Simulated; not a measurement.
# Collinear and non-collinear states of EuO

Do the moments of EuO prefer to cant? Several patterns are started on spinors.

Calculated with an electronic-structure code; PBEsol with U = 6 eV on Eu f (ortho-atomic projectors), PAW set soft_1 (files made for PBE).

## Step 1: The structure

Symmetry: Fm-3m, No. 225, cubic system. Conventional cell: a = 5.144 Å, b = 5.144 Å, c = 5.144 Å, α = 90.00°, β = 90.00°, γ = 90.00°. Nearest to Eu lie 6 O at 2.57 Å. Nearest to O lie 6 Eu at 2.57 Å. Farther neighbours and most contacts between anions are not listed.

The cell of this run holds 6 atoms, 3 of them with a starting moment; values «a cell» refer to the cell of the run in question.

## Step 2: Starting state

A collinear run comes first: it shows whether moments survive, and how large they are.

input.yaml reads:

```yaml
crystal:
  lattice:
    - [0.0, 2.57195, 2.57195]
    - [2.57195, 0.0, 2.57195]
    - [7.71585, 7.71585, 0.0]
  atoms:
    - { symbol: Eu, position: [0.0, 0.0, 0.0], spin: 7.0 }
    - { symbol: Eu, position: [0.0, 0.0, 0.3333333333], spin: 7.0 }
    - { symbol: Eu, position: [0.0, 0.0, 0.6666666667], spin: 7.0 }
    - { symbol: O, position: [0.5, 0.5, 0.1666666667] }
    - { symbol: O, position: [0.5, 0.5, 0.5] }
    - { symbol: O, position: [0.5, 0.5, 0.8333333333] }
magnetization:
  spin_polarized: true
kpoints:
  mp_grid: { grid: [8, 8, 8] }
hamiltonian:
  xc: pbesol
  hubbard:
    projectors: ortho-atomic
    sites: [{ species: Eu, l: f, u_eff: 6.0 }]
  pseudopotentials: { kind: paw, paw: { folder: soft_1 }, xc_functional: pbe }
scf:
  occupations: { method: fermi_dirac, width: 0.05 }
  max_iter: 120
  convergence: { dr2_threshold: 1.0e-08 }
output:
  write_density: true
  write_potential: true
  elf: true
  volumetric_format: npy
```

On the command line:

```
> dft run input.yaml --threads 2 --pin off --max-ram 5632MiB --backend cpu --events-out ev --progress --plain --runs-dir out
```

Numbers of over 12 decimals in the logs are rounded to 6 here.

What it wrote:

```text
Engine: dft, aarch64-unknown-linux-gnu
Pseudopotentials: kind: paw
Pseudopotential: Eu, paw, valence charge 17, recommended cutoff 420 eV (normal), soft_1/Eu.paw
Pseudopotential: O, paw, valence charge 6, recommended cutoff 420 eV (normal), soft_1/O.paw
Functional definition: PBEsol
  exchange = pbesol_x
  correlation = pbesol_c
Crystal: 6 atoms, lattice volume = 102.080 Å³
Basis set: ecut = 420 eV, 1961 PW (Γ)
Bands: 56, of which v1, the nominal top of the filled ones, is band 35 counted from 1 (34 counted from 0)
Symmetry: 36 space group operations
Space group: Fm-3m (ITA 225), of the structure as read, at distance tolerance 4.7e-5 Å
Magnetic group: BNS 225.116 (UNI 1618), of the structure as read, at distance tolerance 4.7e-5 Å
k-points: 65 of 512
Non-local potential: Eu, projectors of the file, l = 0: 3, l = 1: 2, l = 2: 2, l = 3: 3
Non-local potential: O, projectors of the file, l = 0: 2, l = 1: 2, l = 2: 1
PAW form: soft (Blöchl's): semilocal exchange-correlation on the pseudo side does not see the compensation charge
PAW frozen core: Eu, regenerated for the run's functional, and the local potential with it (the file was generated under x = pbe(κ = 0.804, μ = 0.219515), c = pbe(β = 0.066725))
PAW frozen core: O, regenerated for the run's functional, and the local potential with it (the file was generated under x = pbe(κ = 0.804, μ = 0.219515), c = pbe(β = 0.066725))
PAW one-centre angular grid: Eu, 590 points (default); XC on 64 Gauss nodes
PAW one-centre angular grid: O, 110 points (default); XC on 64 Gauss nodes
Initial density: superposition of atomic densities (chi_scale 0.1, normalization cell)
Initial wavefunctions: pseudopotential atomic-orbital guess
Functional: x = pbesol(κ = 0.804, μ = 0.123457), c = pbesol(β = 0.046)
SCF iter   1: F=—  HF=-27685.176424 eV  |F-HF|=—  |Δ(HF+E_count)|=         —  Δρ=6.94e-2 (↑5.41e-2 ↓6.94e-2)  dr2=1.65e1  dr2_m=1.54e-1  M=20.917 μB ∫|m|=21.114 μB  β_m=0.30  ethr=3.10e-3  ⟨swp⟩=5.9  Hψ=27854  notcnv=0  defer=85
preconditioner: auto → Kerker (q_TF=auto, 2.556 Å⁻¹)  [metal: Δε(μ)=0.009 eV  Ē_g=15.487 eV  σ=0.050 eV  W_gap=0.05  n_scr=36 (ndim 8)  ℏωp=29.2 eV  f_vac=0.000  D(μ)=0.68/eV (n_scr^D=2)]
spin=Collinear: Kerker preconditioning applied to the charge; magnetization (m = ρ↑ − ρ↓) channel mixes plain (no charge-response kernel on spin).
SCF iter   2: F=—  HF=-27683.543467 eV  |F-HF|=—  |Δ(HF+E_count)|=    1.63e0  Δρ=3.92e-2 (↑2.32e-2 ↓3.92e-2)  dr2=4.62e0  dr2_m=1.09e-1  M=20.967 μB ∫|m|=21.279 μB  β_m=0.44  ethr=3.10e-3  ⟨swp⟩=3.5  Hψ=18007  notcnv=0
SCF iter   3: F=—  HF=-27684.446761 eV  |F-HF|=—  |Δ(HF+E_count)|=   9.03e-1  Δρ=1.82e-2 (↑1.82e-2 ↓1.73e-2)  dr2=1.02e0  dr2_m=1.08e-2  M=21.000 μB ∫|m|=21.480 μB  β_m=0.72  ethr=3.10e-3  ⟨swp⟩=3.8  Hψ=16669  notcnv=0  defer=2
SCF iter   4: F=—  HF=-27685.067053 eV  |F-HF|=—  |Δ(HF+E_count)|=   6.20e-1  Δρ=7.42e-3 (↑7.42e-3 ↓5.72e-3)  dr2=1.65e-1  dr2_m=3.93e-3  M=21.000 μB ∫|m|=21.547 μB  β_m=0.68  ethr=1.47e-3  ⟨swp⟩=4.1  Hψ=20277  notcnv=0  defer=1
SCF iter   5: F=—  HF=-27684.970371 eV  |F-HF|=—  |Δ(HF+E_count)|=   9.67e-2  Δρ=2.30e-3 (↑2.18e-3 ↓2.30e-3)  dr2=1.65e-2  dr2_m=1.72e-4  M=21.000 μB ∫|m|=21.576 μB  β_m=0.65  ethr=2.39e-4  ⟨swp⟩=4.5  Hψ=17041  notcnv=0  defer=4
SCF iter   6: F=—  HF=-27685.064397 eV  |F-HF|=—  |Δ(HF+E_count)|=   9.40e-2  Δρ=3.62e-3 (↑3.62e-3 ↓1.41e-3)  dr2=1.22e-2  dr2_m=2.59e-3  M=21.000 μB ∫|m|=21.571 μB  β_m=0.83  ethr=2.39e-5  ⟨swp⟩=2.9  Hψ=14731  notcnv=0  defer=1
SCF iter   7: F=—  HF=-27685.105069 eV  |F-HF|=—  |Δ(HF+E_count)|=   4.07e-2  Δρ=9.66e-4 (↑6.48e-4 ↓9.66e-4)  dr2=3.61e-3  dr2_m=5.19e-5  M=21.000 μB ∫|m|=21.597 μB  β_m=0.91  ethr=1.77e-5  ⟨swp⟩=3.1  Hψ=16221  notcnv=0  defer=2
SCF iter   8: F=—  HF=-27685.108576 eV  |F-HF|=—  |Δ(HF+E_count)|=   3.51e-3  Δρ=8.26e-4 (↑8.26e-4 ↓1.18e-4)  dr2=6.33e-4  dr2_m=1.52e-4  M=21.000 μB ∫|m|=21.611 μB  β_m=0.90  ethr=5.23e-6  ⟨swp⟩=2.0  Hψ=10336  notcnv=0
SCF iter   9: F=—  HF=-27685.109396 eV  |F-HF|=—  |Δ(HF+E_count)|=   8.20e-4  Δρ=4.35e-4 (↑4.35e-4 ↓3.03e-5)  dr2=1.68e-4  dr2_m=4.50e-5  M=21.000 μB ∫|m|=21.619 μB  β_m=0.95  ethr=9.17e-7  ⟨swp⟩=2.4  Hψ=13885  notcnv=0
Initial density: handed on by an earlier stage of this run
iter 1 solved again at ethr=4.11e-7 eV; its pass at ethr=1.45e-6 eV (dr2=2.84e-4 eV) is discarded
SCF iter   1: F=—  HF=-27685.109620 eV  |F-HF|=—  |Δ(HF+E_count)|=         —  Δρ=8.31e-4 (↑8.31e-4 ↓2.72e-5)  dr2=5.98e-4  dr2_m=1.62e-4  M=21.000 μB ∫|m|=21.619 μB  ethr=4.11e-7  ⟨swp⟩=2.1  Hψ=51046  notcnv=0
iteration 1: the SCF starts in the orbital order of the open f shells that the search before it chose, by its bands or by converging an SCF in each of two, with that order's moments; no other order was found more than 0.2 meV higher (one found slightly lower counts as degenerate)
preconditioner: auto → Resta (q_TF=auto, 2.556 Å⁻¹)  ε∞=4.8  [insulator: Δε(μ)=0.145 eV  Ē_g=14.894 eV  σ=0.050 eV  W_gap=0.56  n_scr=36 (ndim 8)  ℏωp=29.2 eV  f_vac=0.000  D(μ)=0.10/eV (n_scr^D=0)  ε∞_Penn≈4.8]
spin=Collinear: Resta preconditioning applied to the charge; magnetization (m = ρ↑ − ρ↓) channel mixes plain (no charge-response kernel on spin).
SCF iter   2: F=—  HF=-27685.110334 eV  |F-HF|=—  |Δ(HF+E_count)|=   7.13e-4  Δρ=1.17e-3 (↑1.17e-3 ↓2.28e-4)  dr2=1.72e-3  dr2_m=2.29e-4  M=21.000 μB ∫|m|=21.624 μB  β_m=0.30  ethr=4.11e-7  ⟨swp⟩=3.7  Hψ=16873  notcnv=0
SCF iter   3: F=—  HF=-27685.109644 eV  |F-HF|=—  |Δ(HF+E_count)|=   6.90e-4  Δρ=1.42e-4 (↑1.42e-4 ↓1.37e-4)  dr2=7.91e-5  dr2_m=1.27e-6  M=21.000 μB ∫|m|=21.623 μB  β_m=0.32  ethr=4.11e-7  ⟨swp⟩=2.4  Hψ=14068  notcnv=0  defer=40
SCF iter   4: F=—  HF=-27685.109625 eV  |F-HF|=—  |Δ(HF+E_count)|=   1.86e-5  Δρ=9.12e-5 (↑4.61e-5 ↓9.12e-5)  dr2=1.15e-5  dr2_m=2.51e-6  M=21.000 μB ∫|m|=21.623 μB  β_m=0.66  ethr=1.15e-7  ⟨swp⟩=2.0  Hψ=9072  notcnv=0  defer=40
SCF iter   5: F=—  HF=-27685.109625 eV  |F-HF|=—  |Δ(HF+E_count)|=   9.93e-8  Δρ=4.94e-5 (↑4.94e-5 ↓4.28e-5)  dr2=3.68e-6  dr2_m=7.61e-7  M=21.000 μB ∫|m|=21.624 μB  β_m=0.69  ethr=1.66e-8  ⟨swp⟩=2.0  Hψ=11631  notcnv=0  defer=40
SCF iter   6: F=—  HF=-27685.109626 eV  |F-HF|=—  |Δ(HF+E_count)|=   4.21e-7  Δρ=3.43e-5 (↑3.43e-5 ↓4.63e-6)  dr2=9.27e-7  dr2_m=2.49e-7  M=21.000 μB ∫|m|=21.625 μB  β_m=0.80  ethr=5.34e-9  ⟨swp⟩=2.0  Hψ=9974  notcnv=0  defer=40
SCF iter   7: F=—  HF=-27685.109626 eV  |F-HF|=—  |Δ(HF+E_count)|=   2.27e-8  Δρ=4.90e-6 (↑4.30e-6 ↓4.90e-6)  dr2=3.71e-8  dr2_m=9.55e-9  M=21.000 μB ∫|m|=21.625 μB  β_m=0.90  ethr=1.34e-9  ⟨swp⟩=2.0  Hψ=11664  notcnv=0  defer=40
SCF iter   8: F=-27685.109626 eV  HF=-27685.109626 eV  |F-HF|=1.56e-10  |Δ(HF+E_count)|=  7.31e-10  Δρ=1.85e-6 (↑1.85e-6 ↓8.71e-7)  dr2=1.32e-9  dr2_m=1.65e-9  M=21.000 μB ∫|m|=21.625 μB  ethr=1.45e-11  ⟨swp⟩=5.1  Hψ=22334  notcnv=0
SCF 1 converged in 8 iterations: F = -27685.109626 eV  dr2 = 1.32e-9
  greatest PAW one-centre occupation: 1.001 electrons in one spin orbital (limit 2), on the Eu atom at site 2 (counted from 0), in its partial waves of l = 0
SCF converged after 17 iterations (9 of them in the search for the orbital order of the open f shells)
Magnetization: 21.0000 μB (45.0000 up, 24.0000 down)
Absolute magnetization: 21.6250 μB (∫|ρ↑−ρ↓|, with the PAW one-centre terms)
Spin contamination: 0.0457 ħ² per cell (⟨S²⟩ above its minimum at these occupations)
Per-site moments (μB) at R_I (Å): [(6.752398, 1.060929), (6.752398, 1.060929375), (6.752398, 1.060929), (-0.090293, 1.060929375), (-0.090293, 1.060929), (-0.090293, 1.060929)]
Free energy (F): -27685.109626 eV
Harris-Foulkes:  -27685.109626 eV  (|F-HF|=1.56e-10)
Internal energy: -27685.108121 eV  (E = F + TS)
E sigma→0 (E₀):  -27685.108873 eV
Entropy (-TS):   -0.001505 eV (-0.251 meV/atom)
Fermi energy:    12.532384 eV
--- Per-component energies (eV) ---
  E_band       = 140.669322
  E_kinetic    = 1385.373946
  E_local      = -6314.869925  (includes V_loc(G=0)·N_el)
  E_nonlocal   = 2204.805502
  E_hartree    = 2451.017829
  E_xc         = -651.651087
  E_vxc        = -788.271739  (∫ρ·V_xc dr)
  E_hubbard    = 0.829834  (on-site DFT+U / exact-exchange correction)
  E_vhub       = -60.876935  (the Hubbard potential's part of the band-sum identity)
  E_paw        = -19572.100784  (= ΣΔE_a)
  E_vpaw       = -1187.529253  (= ΣTr[D̂ρ^β])
  E_aug_tail   = 0.002275  (compensation charges beyond the density's cutoff)
  E_ewald      = -7190.384752
  E_core_change = 1.869043  (= ΣΔE_core)
  E_smearing   = -0.001505  (= −TS)
  E_closure    = 0.000000  (closes the sum)
  Σ components = -27685.109626   (vs F -27685.109626, Δ=0.00e0)
--- Band table (eV; the first three rows and the last of 130) ---
  k-point 0 ↑: bands = [... 31 lower, 11.6913, 11.6921, 11.6921, 11.6985, 11.6985, 11.7564, 11.7564, 11.7829, ... 17 higher]
  k-point 1 ↑: bands = [... 31 lower, 11.6853, 11.6853, 11.6914, 11.6974, 11.6996, 11.7217, 11.7287, 11.7287, ... 17 higher]
  k-point 2 ↑: bands = [... 31 lower, 11.6660, 11.6660, 11.6914, 11.6914, 11.6919, 11.6961, 11.7003, 11.7012, ... 17 higher]
  k-point 64 ↓: bands = [... 31 lower, 19.5651, 19.5651, 19.7034, 19.7034, 20.5912, 21.5394, 21.5488, 21.5488, ... 17 higher]
Occupation matrices written to <dir>
```

It took 65 s on 2 threads of Arm Neoverse V2, shared host; peak memory 0.9 GiB; 2 min of CPU time.

Reading the cycles: dr2 is the Hartree energy of the density residual (eV), the measure of convergence; HF is the Harris–Foulkes estimate of the energy, which meets the free energy F at convergence.

Spin moment in the atom's sphere by atom:

```
atom  spin moment in the atom's sphere (μB)
 Eu1                                   6.75
 Eu2                                   6.75
 Eu3                                   6.75
  O4                                  -0.09
  O5                                  -0.09
  O6                                  -0.09
```

Tables count atoms from 1; parts of the log count from 0.

The run ends ferromagnetic, with a net moment of 21 μB a cell. Only this order was typed.

Spin density in the ac plane at fractional y = 0.000, with atoms of Eu within 0.2 Å of it.

Ten even steps from '_' (0 e/Å³) to '@' (13 e/Å³), each cell a mean:
```
##**--____________________--
__..________________________
____________________________
____________________________
____________________________
____________________________
..______________________::::
@@++..__________________--%%
##**--__________________..--
__..________________________
____________________________
____________________________
____________________________
____________________________
::______________________::--
@@++..__________________--%%
##**--__________________..--
__..________________________
____________________________
____________________________
____________________________
____________________________
..______________________::--
@@++..__________________--%%
```
Columns run along a (3.6 Å), rows up along c (10.9 Å). Atoms in or near the plane, at fractional coordinates: Eu at (0.00, 0.00), Eu at (0.00, 0.33), Eu at (0.00, 0.67).

Valence density in the ac plane at fractional y = 0.000, with atoms of Eu within 0.2 Å of it. It is the smooth field of the valence electrons, not physical close to the nuclei.

Ten steps, logarithmic in the rise over the least value, from '_' (0 e/Å³) to '@' (15 e/Å³), each cell a mean:
```
@@@@%%**==::________::==**%%
******++==::__________..--==
::------::..______________..
____________________________
____________________........
--::..__________..::--======
##**==::________..::==**##%%
@@@@##==::________::==**%%@@
@@@@%%**==::________::==**%%
******++==::__________..--==
::::----::..______________..
____________________________
____________________........
--::..__________..::--======
##**==::________..::==**##%%
@@@@##==::________::==**%%@@
@@@@%%**==::________::==**%%
******++==::__________..--==
::::----::..______________..
____________________________
____________________........
--::..__________..::--======
##**==::________..::==**##%%
@@@@##==::________::==**%%@@
```
Columns run along a (3.6 Å), rows up along c (10.9 Å). Atoms in or near the plane, at fractional coordinates: Eu at (0.00, 0.00), Eu at (0.00, 0.33), Eu at (0.00, 0.67).

ELF in the ac plane at fractional y = 0.000, with atoms of Eu within 0.2 Å of it. It is the smooth field of the valence electrons, not physical close to the nuclei.

Values, 24 rows by 14 columns, each cell a mean:
```
0.32 0.36 0.64 0.74 0.61 0.28 0.07 0.05 0.05 0.08 0.27 0.60 0.71 0.59
0.71 0.72 0.73 0.72 0.61 0.32 0.09 0.06 0.09 0.09 0.07 0.18 0.41 0.61
0.29 0.40 0.45 0.43 0.33 0.17 0.07 0.06 0.10 0.13 0.12 0.08 0.08 0.14
0.04 0.06 0.07 0.08 0.07 0.06 0.04 0.04 0.06 0.07 0.08 0.07 0.06 0.04
0.07 0.05 0.06 0.09 0.11 0.10 0.07 0.05 0.06 0.10 0.16 0.19 0.18 0.13
0.47 0.29 0.13 0.07 0.10 0.12 0.09 0.06 0.12 0.32 0.52 0.62 0.64 0.60
0.69 0.70 0.56 0.26 0.09 0.07 0.07 0.06 0.13 0.42 0.67 0.74 0.69 0.63
0.13 0.43 0.70 0.65 0.38 0.11 0.04 0.04 0.07 0.28 0.60 0.73 0.56 0.18
0.33 0.37 0.64 0.74 0.61 0.28 0.07 0.05 0.05 0.09 0.28 0.60 0.71 0.58
0.71 0.72 0.74 0.72 0.61 0.33 0.09 0.06 0.09 0.09 0.07 0.18 0.41 0.62
0.28 0.40 0.45 0.43 0.33 0.17 0.07 0.06 0.10 0.13 0.12 0.07 0.07 0.13
0.04 0.06 0.07 0.08 0.07 0.06 0.04 0.04 0.06 0.07 0.08 0.07 0.06 0.04
0.07 0.05 0.06 0.09 0.11 0.10 0.07 0.05 0.06 0.10 0.15 0.18 0.17 0.12
0.47 0.29 0.12 0.07 0.10 0.13 0.09 0.06 0.12 0.32 0.52 0.63 0.64 0.60
0.67 0.70 0.57 0.27 0.10 0.07 0.07 0.06 0.13 0.42 0.67 0.74 0.68 0.62
0.15 0.44 0.70 0.65 0.37 0.11 0.04 0.04 0.07 0.28 0.60 0.73 0.57 0.19
0.32 0.36 0.64 0.74 0.61 0.27 0.07 0.05 0.05 0.09 0.28 0.61 0.71 0.58
0.71 0.72 0.73 0.72 0.61 0.32 0.09 0.06 0.09 0.09 0.07 0.17 0.41 0.61
0.29 0.40 0.45 0.43 0.33 0.17 0.07 0.06 0.10 0.13 0.12 0.07 0.07 0.14
0.04 0.06 0.08 0.09 0.08 0.06 0.04 0.04 0.06 0.07 0.08 0.07 0.06 0.04
0.07 0.05 0.06 0.09 0.11 0.10 0.07 0.05 0.05 0.10 0.15 0.18 0.17 0.12
0.47 0.29 0.13 0.07 0.10 0.13 0.09 0.06 0.12 0.32 0.53 0.63 0.65 0.61
0.68 0.70 0.56 0.27 0.10 0.07 0.07 0.06 0.13 0.42 0.67 0.74 0.68 0.62
0.14 0.44 0.71 0.64 0.37 0.10 0.04 0.04 0.07 0.29 0.61 0.73 0.56 0.18
```
Columns run along a (3.6 Å), rows up along c (10.9 Å). Atoms in or near the plane, at fractional coordinates: Eu at (0.00, 0.00), Eu at (0.00, 0.33), Eu at (0.00, 0.67).

## Step 3: The same state on a denser mesh

Levels at the Fermi energy are partly filled, so moments and energy differences can hang on the k-mesh, and the state is solved again on a denser one.

input.yaml, the sections that differ from step 2:

```yaml
crystal:
  lattice:
    - [0.0, 2.57195, 2.57195]
    - [2.57195, 0.0, 2.57195]
    - [7.71585, 7.71585, 0.0]
  atoms:
    - { symbol: Eu, position: [0.0, 0.0, 0.0], spin: 6.75 }
    - { symbol: Eu, position: [0.0, 0.0, 0.3333333333], spin: 6.75 }
    - { symbol: Eu, position: [0.0, 0.0, 0.6666666667], spin: 6.75 }
    - { symbol: O, position: [0.5, 0.5, 0.1666666667] }
    - { symbol: O, position: [0.5, 0.5, 0.5] }
    - { symbol: O, position: [0.5, 0.5, 0.8333333333] }
kpoints:
  mp_grid: { grid: [15, 15, 5] }
basis:
  ecutwfc: 420.0
checkpoint:
  read: start
  write: ck
  compress: false
  write_wavefunctions: false
  write_every: 100000
# magnetization, hamiltonian, scf: as in step 2
# output: removed
```

On the command line:

```
> dft run input.yaml --threads 4 --pin off --max-ram 11264MiB --backend cpu --events-out ev --progress --plain --runs-dir out
```

What it wrote:

```text
[...]
Per-site moments (μB) at R_I (Å): [(6.752466, 1.060929), (6.752466, 1.060929375), (6.752466, 1.060929), (-0.090361, 1.060929375), (-0.090361, 1.060929), (-0.090361, 1.060929)]
Free energy (F): -27685.110001 eV
[...]
Internal energy: -27685.108930 eV  (E = F + TS)
E sigma→0 (E₀):  -27685.109466 eV
Entropy (-TS):   -0.001071 eV (-0.178 meV/atom)
Fermi energy:    12.549743 eV
[...]
Occupation matrices written to <dir>
[key lines of the parts left out:]
SCF converged after 4 iterations
Magnetization: 21.0000 μB (45.0000 up, 24.0000 down)
```

It took 15 s on 4 threads; peak memory 1.3 GiB.

Spin moment in the atom's sphere by atom:

```
atom  spin moment in the atom's sphere (μB)
 Eu1                                   6.75
 Eu2                                   6.75
 Eu3                                   6.75
  O4                                  -0.09
  O5                                  -0.09
  O6                                  -0.09
```

The run ends ferromagnetic, with a net moment of 21 μB a cell, against 21 μB on the first mesh.

Signs and angles in the names of the patterns follow the order of the magnetic atoms in the input, which need not be their order in space.

In the spinor runs that follow the search for lower states is off.

(Continued in part 2 of 2.)

[Logs and program files are shortened in this print: banners, set-up blocks, solver, clock and traceback lines can be left out without a mark of their own.]

[Logs are printed without paths, hosts, clocks, repeated set-up lines and the standing remarks that a program may print on its own settings, such as how far it seeks lower states.]

[Hosts, paths, dates, database ids (printed as entryN), source tags and the programs' standing remarks are cut or masked in the printed files.]
